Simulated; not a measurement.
**Residual resistivity of an alloy: Al(111) with 4 layers of random Al-Zn, 2x2**

Wanted: resistance against the alloy's length, first Al(111) with 4 layers of random Al-Zn, 2x2.

Main program and level: unnamed code; plane-wave DFT, PBE, PAW files; ballistic transport by layer matching (Landauer), zero bias; PAW set soft_1.

## 1. The structure

The cell holds 40 atoms: 28 Al and 12 Zn. Its edges and angles: a = 5.725 Å, b = 5.725 Å, c = 23.429 Å, α = 93.5°, β = 86.5°, γ = 120.0°. It derives from Al. Regions: lead, 24 atoms (24 Al); scattering region, 16 atoms (12 Zn and 4 Al). The structure is stacked along c, and the current runs across the ab planes.

## 2. With 4 alloy layers

In 4 layers a share of 0.75 of the sites is given to Zn at random. The layers about the cell's end stay perfect and serve as the lead. Disorder leaves little or no symmetry, which makes such runs dear. Energies from -0.05 to 0.05 eV in steps of 0.05 eV are too few for the program's thermal sum, so it prints no conductance; for a metal the transmission near the Fermi level serves, at a fraction of the cost.

Contents of input.yaml:

```yaml
crystal:
  lattice:
    - [5.7246940741, 0.0, 0.0]
    - [-2.862347037, 4.957730497, 0.0]
    - [1.4311735185, -0.8262884162, 23.3709656917]
  atoms:
    - { symbol: Al, position: [0.9916666667, 0.0083333333, 0.05] }
    - { symbol: Al, position: [0.9916666667, 0.5083333333, 0.05] }
    - { symbol: Al, position: [0.4916666667, 0.0083333333, 0.05] }
    - { symbol: Al, position: [0.4916666667, 0.5083333333, 0.05] }
    - { symbol: Al, position: [0.1416666667, 0.3583333333, 0.15] }
    - { symbol: Al, position: [0.1416666667, 0.8583333333, 0.15] }
    - { symbol: Al, position: [0.6416666667, 0.3583333333, 0.15] }
    - { symbol: Al, position: [0.6416666667, 0.8583333333, 0.15] }
    - { symbol: Al, position: [0.2916666667, 0.2083333333, 0.25] }
    - { symbol: Al, position: [0.2916666667, 0.7083333333, 0.25] }
    - { symbol: Al, position: [0.7916666667, 0.2083333333, 0.25] }
    - { symbol: Al, position: [0.7916666667, 0.7083333333, 0.25] }
    - { symbol: Zn, position: [0.9416666667, 0.0583333333, 0.35] }
    - { symbol: Al, position: [0.9416666667, 0.5583333333, 0.35] }
    - { symbol: Zn, position: [0.4416666667, 0.0583333333, 0.35] }
    - { symbol: Zn, position: [0.4416666667, 0.5583333333, 0.35] }
    - { symbol: Zn, position: [0.0916666667, 0.4083333333, 0.45] }
    - { symbol: Al, position: [0.0916666667, 0.9083333333, 0.45] }
    - { symbol: Zn, position: [0.5916666667, 0.4083333333, 0.45] }
    - { symbol: Zn, position: [0.5916666667, 0.9083333333, 0.45] }
    - { symbol: Zn, position: [0.2416666667, 0.2583333333, 0.55] }
    - { symbol: Zn, position: [0.2416666667, 0.7583333333, 0.55] }
    - { symbol: Al, position: [0.7416666667, 0.2583333333, 0.55] }
    - { symbol: Zn, position: [0.7416666667, 0.7583333333, 0.55] }
    - { symbol: Zn, position: [0.8916666667, 0.1083333333, 0.65] }
    - { symbol: Zn, position: [0.8916666667, 0.6083333333, 0.65] }
    - { symbol: Al, position: [0.3916666667, 0.1083333333, 0.65] }
    - { symbol: Zn, position: [0.3916666667, 0.6083333333, 0.65] }
    - { symbol: Al, position: [0.0416666667, 0.4583333333, 0.75] }
    - { symbol: Al, position: [0.0416666667, 0.9583333333, 0.75] }
    - { symbol: Al, position: [0.5416666667, 0.4583333333, 0.75] }
    - { symbol: Al, position: [0.5416666667, 0.9583333333, 0.75] }
    - { symbol: Al, position: [0.1916666667, 0.3083333333, 0.85] }
    - { symbol: Al, position: [0.1916666667, 0.8083333333, 0.85] }
    - { symbol: Al, position: [0.6916666667, 0.3083333333, 0.85] }
    - { symbol: Al, position: [0.6916666667, 0.8083333333, 0.85] }
    - { symbol: Al, position: [0.8416666667, 0.1583333333, 0.95] }
    - { symbol: Al, position: [0.8416666667, 0.6583333333, 0.95] }
    - { symbol: Al, position: [0.3416666667, 0.1583333333, 0.95] }
    - { symbol: Al, position: [0.3416666667, 0.6583333333, 0.95] }
kpoints:
  mp_grid: { grid: [5, 5, 1] }
hamiltonian:
  xc: pbe
  pseudopotentials: { kind: paw, paw: { folder: soft_1 } }
scf:
  occupations: { method: fermi_dirac, width: 0.1 }
output:
  transmission:
    leads: [[0, 4]]
    kmesh: [10, 10]
    e_range: [-0.05, 0.05]
    de: 0.05
  write_potential: true
  write_density: true
  volumetric_format: npy
```

Launch:

```console
$ dft run input.yaml --threads 4 --pin off --max-ram 15360MiB --backend cpu --events-out ev --progress --plain --runs-dir out
```

Numbers of over 12 decimals in the logs are rounded to 6 here.

The log of the run:

```text
Engine: dft, x86_64-unknown-linux-gnu
Pseudopotentials: kind: paw
Pseudopotential: Al, paw, valence charge 3, recommended cutoff 420 eV (normal), soft_1/Al.paw
Pseudopotential: Zn, paw, valence charge 12, recommended cutoff 420 eV (normal), soft_1/Zn.paw
Functional definition: PBE
  parameter kappa = 0.804
  parameter beta = 0.066725
  exchange = pbe_x(kappa = kappa, mu = beta*pi^2/3)
  correlation = pbe_c(beta = beta)
Crystal: 40 atoms, lattice volume = 663.303 Å³
Basis set: ecut = 420 eV, 13043 PW (Γ)
Bands: 154, of which v1, the nominal top of the filled ones, is band 114 counted from 1 (113 counted from 0)
Symmetry: 2 space group operations
Space group: C2 (ITA 5), of the structure as read, at distance tolerance 8.7e-5 Å
k-points: 9 of 25 (time reversal used)
Non-local potential: Al, projectors of the file, l = 0: 2, l = 1: 2, l = 2: 1
Non-local potential: Zn, projectors of the file, l = 0: 2, l = 1: 2, l = 2: 3, l = 3: 1
PAW form: soft (Blöchl's): semilocal exchange-correlation on the pseudo side does not see the compensation charge
PAW one-centre angular grid: Al, 110 points (default); XC on 64 Gauss nodes
PAW one-centre angular grid: Zn, 590 points (default); XC on 64 Gauss nodes
Initial density: superposition of atomic densities (chi_scale 0.1, normalization cell, long waves kept (reshape's long-wave potential 0.88 eV rms))
Initial wavefunctions: pseudopotential atomic-orbital guess
Functional: x = pbe(κ = 0.804, μ = 0.219515), c = pbe(β = 0.066725)
SCF iter   1: F=—  HF=-54906.104017 eV  |F-HF|=—  |Δ(HF+E_count)|=         —  Δρ=7.32e-2  dr2=1.37e3  ethr=3.10e-3  ⟨swp⟩=8.3  Hψ=7410  notcnv=0  defer=26
preconditioner: auto → Kerker (q_TF=auto, 2.283 Å⁻¹)  [metal: Δε(μ)=0.003 eV  Ē_g=6.553 eV  σ=0.100 eV  W_gap=0.01  n_scr=126 (ndim 8)  ℏωp=21.8 eV  f_vac=0.000  D(μ)=18.47/eV (n_scr^D=122)]
SCF iter   2: F=—  HF=-54887.681775 eV  |F-HF|=—  |Δ(HF+E_count)|=    1.84e1  Δρ=3.83e-2  dr2=4.18e2  ethr=3.10e-3  ⟨swp⟩=4.4  Hψ=3059  notcnv=0  defer=92
SCF iter   3: F=—  HF=-54882.197669 eV  |F-HF|=—  |Δ(HF+E_count)|=    5.48e0  Δρ=4.40e-2  dr2=9.29e1  ethr=3.10e-3  ⟨swp⟩=4.8  Hψ=3036  notcnv=0  defer=102
SCF iter   4: F=—  HF=-54877.721287 eV  |F-HF|=—  |Δ(HF+E_count)|=    4.48e0  Δρ=8.49e-3  dr2=1.33e0  ethr=3.10e-3  ⟨swp⟩=5.7  Hψ=3159  notcnv=0  defer=97
SCF iter   5: F=—  HF=-54877.775245 eV  |F-HF|=—  |Δ(HF+E_count)|=   5.40e-2  Δρ=4.17e-3  dr2=2.24e0  ethr=5.83e-4  ⟨swp⟩=3.7  Hψ=1829  notcnv=0  defer=96
SCF iter   6: F=—  HF=-54877.737252 eV  |F-HF|=—  |Δ(HF+E_count)|=   3.80e-2  Δρ=2.04e-3  dr2=5.82e-1  ethr=5.83e-4  ⟨swp⟩=1.0  Hψ=1290  notcnv=0  defer=96
SCF iter   7: F=—  HF=-54877.722677 eV  |F-HF|=—  |Δ(HF+E_count)|=   1.46e-2  Δρ=5.83e-4  dr2=3.04e-2  ethr=2.55e-4  ⟨swp⟩=1.0  Hψ=1290  notcnv=0  defer=96
SCF iter   8: F=—  HF=-54877.722018 eV  |F-HF|=—  |Δ(HF+E_count)|=   6.59e-4  Δρ=2.01e-4  dr2=6.74e-3  ethr=1.33e-5  ⟨swp⟩=1.0  Hψ=1290  notcnv=0  defer=96
SCF iter   9: F=—  HF=-54877.721893 eV  |F-HF|=—  |Δ(HF+E_count)|=   1.25e-4  Δρ=4.14e-5  dr2=5.14e-5  ethr=2.96e-6  ⟨swp⟩=1.1  Hψ=1291  notcnv=0  defer=96
SCF iter  10: F=—  HF=-54877.721929 eV  |F-HF|=—  |Δ(HF+E_count)|=   3.58e-5  Δρ=4.48e-5  dr2=1.00e-5  ethr=2.25e-8  ⟨swp⟩=2.0  Hψ=2410  notcnv=0  defer=96
SCF iter  11: F=—  HF=-54877.721926 eV  |F-HF|=—  |Δ(HF+E_count)|=   2.81e-6  Δρ=1.95e-5  dr2=2.27e-6  ethr=4.38e-9  ⟨swp⟩=2.0  Hψ=2066  notcnv=0  defer=96
SCF iter  12: F=—  HF=-54877.721925 eV  |F-HF|=—  |Δ(HF+E_count)|=   6.37e-7  Δρ=2.82e-6  dr2=2.73e-7  ethr=9.94e-10  ⟨swp⟩=2.0  Hψ=2110  notcnv=0  defer=96
SCF iter  13: F=-54877.721925 eV  HF=-54877.721925 eV  |F-HF|=1.45e-8  |Δ(HF+E_count)|=   1.69e-9  Δρ=1.38e-6  dr2=1.98e-8  ethr=4.39e-11  ⟨swp⟩=16.8  Hψ=7371  notcnv=0
SCF 1 converged in 13 iterations: F = -54877.721925 eV  dr2 = 1.98e-8
  greatest PAW one-centre occupation: 0.981 electrons in one spin orbital (limit 2), on the Zn atom at site 23 (counted from 0), in its partial waves of l = 2
transmission: 162 of 1560 steps passed
transmission: 315 of 1560 steps passed
[...]
transmission: 1560 of 1560 steps passed
SCF converged after 13 iterations
Free energy (F): -54877.721925 eV
Harris-Foulkes:  -54877.721925 eV  (|F-HF|=1.45e-8)
Internal energy: -54877.188108 eV  (E = F + TS)
E sigma→0 (E₀):  -54877.455016 eV
Entropy (-TS):   -0.533818 eV (-13.345 meV/atom)
Fermi energy:    8.498040 eV
--- Per-component energies (eV) ---
  E_band       = 590.788180
  E_kinetic    = 2379.602399
  E_local      = -77828.991318  (includes V_loc(G=0)·N_el)
  E_nonlocal   = 10084.537232
  E_hartree    = 36237.937236
  E_xc         = -1990.489199
  E_vxc        = -1421.270252  (∫ρ·V_xc dr)
  E_paw        = -35891.943089  (= ΣΔE_a)
  E_vpaw       = -5098.985236  (= ΣTr[D̂ρ^β])
  E_aug_tail   = -0.002993  (compensation charges beyond the density's cutoff)
  E_ewald      = 12132.161625
  E_smearing   = -0.533818  (= −TS)
  E_closure    = 0.000000  (closes the sum)
  Σ components = -54877.721925   (vs F -54877.721925, Δ=0.00e0)
--- Band table (eV; the first three rows and the last of 9) ---
  k-point 0: bands = [... 110 lower, 6.8370, 6.8562, 7.4107, 7.4977, 7.5646, 7.5666, 7.6660, 7.7083, ... 36 higher]
  k-point 1: bands = [... 110 lower, 7.5941, 7.6558, 7.7076, 7.8247, 7.9111, 7.9866, 8.0573, 8.1021, ... 36 higher]
  k-point 2: bands = [... 110 lower, 8.5375, 8.5908, 8.6593, 8.6883, 8.7311, 8.8676, 8.9754, 9.0260, ... 36 higher]
  k-point 8: bands = [... 110 lower, 8.6179, 8.7144, 8.7248, 8.7968, 8.8100, 8.8685, 8.8862, 8.9700, ... 36 higher]
--- Transmission ---
  basis      : 253 plane waves across, 30 finite elements along
  points     : 52, standing for a mesh of 10 x 10
  energies   : 3 from -0.050000 to 0.050000 eV about the Fermi level, 0.050000 eV apart; the leads are filled to 0.000000 eV, and channels, transmission and decay are at 0.000000 eV
  crystal 0  : Al4, at the sites [0, 4], period 2.3371 Å, over 14.02 Å; its Hamiltonian steps by up to 13.5 meV
    offset         : up to 0.0000 Å between an atom of the period and one for which it stands
    channels       : 5.590000e0 a spin
    conductance    : none, the energies end too early or step too widely for 300 K: set another output.transmission.e_range or a lower de, or, where they end at an eighth of basis.ecutwfc, a higher one
  junction   : crystal 0 to crystal 0, 0.70 to 21.73 Å
    transmission   : 3.805888e0 a spin
    conductance    : none, the energies end too early or step too widely for 300 K: set another output.transmission.e_range or a lower de, or, where they end at an eighth of basis.ecutwfc, a higher one
```

Wall time 7.3 min (4 threads of Intel Xeon Platinum 8259CL at 2.50GHz (Skylake/Cascade Lake), shared host); peak memory 2.4 GiB; 24 min of CPU time.

Numbers from this step:

* free energy: -54877.7219 eV
* energy at zero smearing: -54877.4550 eV
* Fermi energy: 8.498 eV
* cell area: 28.38 Å²
* transmission per spin nearest the Fermi level: 3.806
* open channels per spin nearest the Fermi level: 5.59
* step of the lead's potential: 13.5 meV

Per spin. Transmission, zone mean against energy, zero at the Fermi level:

| energy (eV) | transmission, zone mean |
| --- | --- |
| -0.0500 | 3.76 |
| 0.0000 | 3.81 |
| 0.0500 | 3.82 |

Per spin. Table of open channels, zone mean, lead by energy, zero at the Fermi level:

| energy (eV) | open channels, zone mean, lead |
| --- | --- |
| -0.0500 | 5.29 |
| 0.0000 | 5.59 |
| 0.0500 | 5.59 |

Transmission over k1 and k2. At 0.0000 eV from the Fermi level.

Values, 10 rows by 10 columns:
```
3.87 4.05 3.93 4.00 3.92 4.07 3.87 2.99 3.04 2.96
3.14 3.93 3.54 4.15 4.19 3.64 3.97 3.12 3.04 3.04
3.13 4.00 4.15 4.37 4.35 4.42 4.07 4.05 3.12 2.99
3.89 3.92 4.19 4.35 4.43 4.44 4.34 4.07 3.97 3.87
3.15 4.07 3.64 4.42 4.44 4.72 4.44 4.42 3.64 4.07
3.89 3.87 3.97 4.07 4.34 4.44 4.43 4.35 4.19 3.92
3.13 2.99 3.12 4.05 4.07 4.42 4.35 4.37 4.15 4.00
3.14 3.04 3.04 3.12 3.97 3.64 4.19 4.15 3.54 3.93
3.87 2.96 3.04 2.99 3.87 4.07 3.92 4.00 3.93 4.05
3.22 3.87 3.14 3.13 3.89 3.15 3.89 3.13 3.14 3.87
```
Columns: k1 (b1) from -0.5 to 0.4; rows upwards: k2 (b2) from -0.5 to 0.4.

Open channels over k1 and k2. At 0.0000 eV from the Fermi level.

Ten even steps from '0' (3.00) to '9' (8.00):
```
4669664020
2648846222
2988888920
4688668864
2648686846
4468866886
2029888889
2222648846
4020466966
2422424224
```
Columns: k1 (b1) from -0.5 to 0.4; rows upwards: k2 (b2) from -0.5 to 0.4.

Over the solved energies the transmission per spin lies between 3.76 and 3.82, out of 5.49 channels of the lead on average (up to 5.59).

## 3. With 8 alloy layers

In 8 layers a share of 0.75 of the sites is given to Zn at random. A fresh draw is used; the growth of the resistance with length is what counts.

System of this step: Al(111) with 8 layers of random Al-Zn, 2x2. The cell holds 56 atoms: 32 Al and 24 Zn. Its edges and angles: a = 5.725 Å, b = 5.725 Å, c = 32.761 Å, α = 87.5°, β = 92.5°, γ = 120.0°. It derives from Al. Regions: lead, 24 atoms (24 Al); scattering region, 32 atoms (8 Al and 24 Zn). The structure is stacked along c, and the current runs across the ab planes.

Contents of input.yaml:

```yaml
crystal:
  lattice:
    - [5.7246940741, 0.0, 0.0]
    - [-2.862347037, 4.957730497, 0.0]
    - [-1.4311735185, 0.8262884162, 32.7193519684]
  atoms:
    - { symbol: Al, position: [0.005952381, 0.994047619, 0.0357142857] }
    - { symbol: Al, position: [0.005952381, 0.494047619, 0.0357142857] }
    - { symbol: Al, position: [0.505952381, 0.994047619, 0.0357142857] }
    - { symbol: Al, position: [0.505952381, 0.494047619, 0.0357142857] }
    - { symbol: Al, position: [0.1845238095, 0.3154761905, 0.1071428571] }
    - { symbol: Al, position: [0.1845238095, 0.8154761905, 0.1071428571] }
    - { symbol: Al, position: [0.6845238095, 0.3154761905, 0.1071428571] }
    - { symbol: Al, position: [0.6845238095, 0.8154761905, 0.1071428571] }
    - { symbol: Al, position: [0.3630952381, 0.1369047619, 0.1785714286] }
    - { symbol: Al, position: [0.3630952381, 0.6369047619, 0.1785714286] }
    - { symbol: Al, position: [0.8630952381, 0.1369047619, 0.1785714286] }
    - { symbol: Al, position: [0.8630952381, 0.6369047619, 0.1785714286] }
    - { symbol: Al, position: [0.0416666667, 0.9583333333, 0.25] }
    - { symbol: Zn, position: [0.0416666667, 0.4583333333, 0.25] }
    - { symbol: Zn, position: [0.5416666667, 0.9583333333, 0.25] }
    - { symbol: Zn, position: [0.5416666667, 0.4583333333, 0.25] }
    - { symbol: Zn, position: [0.2202380952, 0.2797619048, 0.3214285714] }
    - { symbol: Zn, position: [0.2202380952, 0.7797619048, 0.3214285714] }
    - { symbol: Zn, position: [0.7202380952, 0.2797619048, 0.3214285714] }
    - { symbol: Al, position: [0.7202380952, 0.7797619048, 0.3214285714] }
    - { symbol: Zn, position: [0.3988095238, 0.1011904762, 0.3928571429] }
    - { symbol: Zn, position: [0.3988095238, 0.6011904762, 0.3928571429] }
    - { symbol: Zn, position: [0.8988095238, 0.1011904762, 0.3928571429] }
    - { symbol: Al, position: [0.8988095238, 0.6011904762, 0.3928571429] }
    - { symbol: Zn, position: [0.0773809524, 0.9226190476, 0.4642857143] }
    - { symbol: Zn, position: [0.0773809524, 0.4226190476, 0.4642857143] }
    - { symbol: Al, position: [0.5773809524, 0.9226190476, 0.4642857143] }
    - { symbol: Zn, position: [0.5773809524, 0.4226190476, 0.4642857143] }
    - { symbol: Zn, position: [0.255952381, 0.244047619, 0.5357142857] }
    - { symbol: Zn, position: [0.255952381, 0.744047619, 0.5357142857] }
    - { symbol: Zn, position: [0.755952381, 0.244047619, 0.5357142857] }
    - { symbol: Zn, position: [0.755952381, 0.744047619, 0.5357142857] }
    - { symbol: Al, position: [0.4345238095, 0.0654761905, 0.6071428571] }
    - { symbol: Zn, position: [0.4345238095, 0.5654761905, 0.6071428571] }
    - { symbol: Al, position: [0.9345238095, 0.0654761905, 0.6071428571] }
    - { symbol: Zn, position: [0.9345238095, 0.5654761905, 0.6071428571] }
    - { symbol: Zn, position: [0.1130952381, 0.8869047619, 0.6785714286] }
    - { symbol: Zn, position: [0.1130952381, 0.3869047619, 0.6785714286] }
    - { symbol: Zn, position: [0.6130952381, 0.8869047619, 0.6785714286] }
    - { symbol: Zn, position: [0.6130952381, 0.3869047619, 0.6785714286] }
    - { symbol: Zn, position: [0.2916666667, 0.2083333333, 0.75] }
    - { symbol: Zn, position: [0.2916666667, 0.7083333333, 0.75] }
    - { symbol: Al, position: [0.7916666667, 0.2083333333, 0.75] }
    - { symbol: Al, position: [0.7916666667, 0.7083333333, 0.75] }
    - { symbol: Al, position: [0.4702380952, 0.0297619048, 0.8214285714] }
    - { symbol: Al, position: [0.4702380952, 0.5297619048, 0.8214285714] }
    - { symbol: Al, position: [0.9702380952, 0.0297619048, 0.8214285714] }
    - { symbol: Al, position: [0.9702380952, 0.5297619048, 0.8214285714] }
    - { symbol: Al, position: [0.1488095238, 0.8511904762, 0.8928571429] }
    - { symbol: Al, position: [0.1488095238, 0.3511904762, 0.8928571429] }
    - { symbol: Al, position: [0.6488095238, 0.8511904762, 0.8928571429] }
    - { symbol: Al, position: [0.6488095238, 0.3511904762, 0.8928571429] }
    - { symbol: Al, position: [0.3273809524, 0.1726190476, 0.9642857143] }
    - { symbol: Al, position: [0.3273809524, 0.6726190476, 0.9642857143] }
    - { symbol: Al, position: [0.8273809524, 0.1726190476, 0.9642857143] }
    - { symbol: Al, position: [0.8273809524, 0.6726190476, 0.9642857143] }
kpoints:
  mp_grid: { grid: [5, 5, 1] }
hamiltonian:
  xc: pbe
  pseudopotentials: { kind: paw, paw: { folder: soft_1 } }
scf:
  occupations: { method: fermi_dirac, width: 0.1 }
output:
  transmission:
    leads: [[0, 4]]
    kmesh: [10, 10]
    e_range: [-0.05, 0.05]
    de: 0.05
  write_potential: true
  write_density: true
  volumetric_format: npy
```

The log of the run:

```text
[...]
Crystal: 56 atoms, lattice volume = 928.624 Å³
Basis set: ecut = 420 eV, 18271 PW (Γ)
Bands: 248, of which v1, the nominal top of the filled ones, is band 192 counted from 1 (191 counted from 0)
Symmetry: 1 space group operations
[...]
k-points: 13 of 25 (time reversal used)
[...]
SCF iter   1: F=—  HF=-96887.884343 eV  |F-HF|=—  |Δ(HF+E_count)|=         —  Δρ=6.86e-2  dr2=2.87e3  ethr=3.10e-3  ⟨swp⟩=9.1  Hψ=18571  notcnv=0  defer=137
[...]
SCF iter  14: F=-96855.785860 eV  HF=-96855.785860 eV  |F-HF|=3.99e-8  |Δ(HF+E_count)|=   1.49e-8  Δρ=1.62e-6  dr2=4.00e-8  ethr=2.60e-11  ⟨swp⟩=1.0  Hψ=8420  notcnv=0
SCF 1 converged in 14 iterations: F = -96855.785860 eV  dr2 = 4.00e-8
[...]
transmission: 230 of 2288 steps passed
transmission: 458 of 2288 steps passed
[...]
transmission: 2288 of 2288 steps passed
SCF converged after 14 iterations
Free energy (F): -96855.785860 eV
[...]
Internal energy: -96855.135179 eV  (E = F + TS)
E sigma→0 (E₀):  -96855.460519 eV
Entropy (-TS):   -0.650681 eV (-11.619 meV/atom)
Fermi energy:    8.714835 eV
[...]
--- Band table (eV; the first three rows and the last of 13) ---
  k-point 0: bands = [... 188 lower, 7.1858, 7.1941, 7.2844, 7.4359, 7.6902, 7.7571, 7.7816, 7.7968, ... 52 higher]
  k-point 1: bands = [... 188 lower, 7.6686, 7.6908, 7.9253, 8.0333, 8.0904, 8.1371, 8.1832, 8.2342, ... 52 higher]
  k-point 2: bands = [... 188 lower, 8.8516, 8.8825, 8.9240, 8.9589, 9.0277, 9.1220, 9.1532, 9.1852, ... 52 higher]
  k-point 12: bands = [... 188 lower, 8.4326, 8.4637, 8.5242, 8.6971, 8.8452, 8.8884, 8.9266, 8.9815, ... 52 higher]
--- Transmission ---
  basis      : 253 plane waves across, 44 finite elements along
  points     : 52, standing for a mesh of 10 x 10
[...]
channels       : 5.490000e0 a spin
[...]
junction   : crystal 0 to crystal 0, 0.70 to 31.08 Å
    transmission   : 3.609116e0 a spin
[...]
```

The job ended after 12 min (4 threads; peak memory 5.2 GiB).

This step gave:

| Quantity | Value |
| --- | --- |
| free energy | -96855.7859 eV |
| energy at zero smearing | -96855.4605 eV |
| Fermi energy | 8.715 eV |
| transmission per spin nearest the Fermi level | 3.609 |
| open channels per spin nearest the Fermi level | 5.49 |
| step of the lead's potential | 14.9 meV |

Per spin. Table of transmission, zone mean by energy, zero at the Fermi level:

| energy (eV) | transmission, zone mean |
| --- | --- |
| -0.0500 | 3.57 |
| 0.0000 | 3.61 |
| 0.0500 | 3.66 |

Over the solved energies the transmission per spin lies between 3.57 and 3.66, out of 5.44 channels of the lead on average (up to 5.59).

(Continued in part 2 of 2.)

[Logs are printed without paths, hosts, clocks, repeated set-up lines and the standing remarks that a program may print on its own settings, such as how far it seeks lower states.]

[Hosts, paths, dates, database ids (printed as entryN), source tags and the programs' standing remarks are cut or masked in the printed files.]
